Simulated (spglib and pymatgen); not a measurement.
## Tb2Ga8Fe: a form to analyse

```
CELL_PARAMETERS angstrom
      4.26671     0.00000     0.00000
      0.00000     4.26671     0.00000
      0.00000     0.00000    11.14688
ATOMIC_POSITIONS crystal
  Tb 0.00000 0.00000 0.69624
  Tb 0.00000 0.00000 0.30376
  Ga 0.50000 0.00000 0.88596
  Ga 0.50000 0.00000 0.11404
  Ga 0.00000 0.50000 0.88596
  Ga 0.00000 0.50000 0.11404
  Ga 0.50000 0.00000 0.50000
  Ga 0.00000 0.50000 0.50000
  Ga 0.50000 0.50000 0.69819
  Ga 0.50000 0.50000 0.30181
  Fe 0.00000 0.00000 0.00000
```

**Question.** What is the symmetry of this crystal? Give space group, standard cell and sites.

**Answer.** Tetragonal, point group 4/mmm, Pearson symbol tP11; the primitive cell holds 11 atoms. Sites, in one of the equivalent choices of origin:

Space group P4/mmm (No. 123); a = 4.267 Å, b = 4.267 Å, c = 11.147 Å, α = 90.00°, β = 90.00°, γ = 90.00°

```tsv
atom	site	symmetry	x	y	z
Tb	2g	4mm	0.0000	0.0000	0.3038
Ga	4i	2mm.	0.0000	0.5000	0.1140
Ga	2e	mmm.	0.0000	0.5000	0.5000
Ga	2h	4mm	0.5000	0.5000	0.3018
Fe	1a	4/mmm	0.0000	0.0000	0.0000
```

Structure: Materials Project mp-1102177, relaxed with DFT. By spglib and pymatgen, symprec 0.01 Å.
